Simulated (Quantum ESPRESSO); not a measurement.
A self-consistent single point of NaI (I4mm, 2 atoms in the cell) with Quantum ESPRESSO.

Method of the run: LDA (PZ), GBRV 1.5 ultrasoft (LDA) pseudopotentials (plane waves; Quantum ESPRESSO 7.5).

```xyz
2
Lattice="0.0000 3.2447 3.2447 3.2447 0.0000 3.2447 3.2447 3.2447 0.0000" Properties=species:S:1:pos:R:3 pbc="T T T"
Na     0.0000     0.0000     0.0500
I      3.2447     3.2447     3.2447
```

Reference input (self-consistent single point, DFT, LDA (PZ), plane waves, GBRV 1.5 ultrasoft (LDA) pseudopotentials): ecutwfc = 40 Ry; ecutrho = 200 Ry; occupations = smearing; smearing = fermi-dirac; degauss = 0.000734986 Ry; potentials = {Na: na_lda_v1.5.uspp.F.UPF, I: i_lda_v1.uspp.F.UPF}; K_POINTS = automatic 7 7 7 0 0 0; conv_thr = 1e-09 Ry. This run's input differs from it in these lines:

```diff
@@ -16,2 +16,3 @@
    degauss = 0.000734986
+   nbnd = 8
 /
```

The program printed (abridged):

```
     Self-consistent Calculation

     iteration #  1     ecut=    40.00 Ry     beta= 0.70

 %%%%%%%%%%%%%%%%%%%%%%%%%%%%%%%%%%%%%%%%%%%%%%%%%%%%%%%%%%%%%%%%%%%%%%%%%%%%%%
     Error in routine efermig (1):
     internal error, cannot bracket Ef
 %%%%%%%%%%%%%%%%%%%%%%%%%%%%%%%%%%%%%%%%%%%%%%%%%%%%%%%%%%%%%%%%%%%%%%%%%%%%%%

     stopping ...
```

The program stopped with an error at about iteration 1. 

The starting cell has typed, rounded lattice constants, without a prior relaxation at this level. Its lattice was rescaled by up to half a per cent. One atom was moved a little off its site on purpose.
